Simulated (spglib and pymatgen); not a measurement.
Space group Pnma (No. 62); a = 6.674 Å, b = 3.805 Å, c = 7.718 Å, α = 90.00°, β = 90.00°, γ = 90.00°

```tsv
atom	site	symmetry	x	y	z
Zr	4c	.m.	0.0316	0.2500	0.1764
Mn	4c	.m.	0.1342	0.2500	0.5584
Si	4c	.m.	0.2385	0.7500	0.3727
```

### Question
List all atoms of the conventional cell.

### Answer
12 atoms, in fractional coordinates:

```tsv
atom	x	y	z
Zr	0.0316	0.2500	0.1764
Zr	0.4684	0.7500	0.6764
Zr	0.5316	0.2500	0.3236
Zr	0.9684	0.7500	0.8236
Mn	0.1342	0.2500	0.5584
Mn	0.3658	0.7500	0.0584
Mn	0.6342	0.2500	0.9416
Mn	0.8658	0.7500	0.4416
Si	0.2385	0.7500	0.3727
Si	0.2615	0.2500	0.8727
Si	0.7385	0.7500	0.1273
Si	0.7615	0.2500	0.6273
```

The structure is the DFT-relaxed one (GGA, GGA+U or r2SCAN) of Materials Project entry mp-22227. (spglib and pymatgen; tolerance 0.01 Å.)
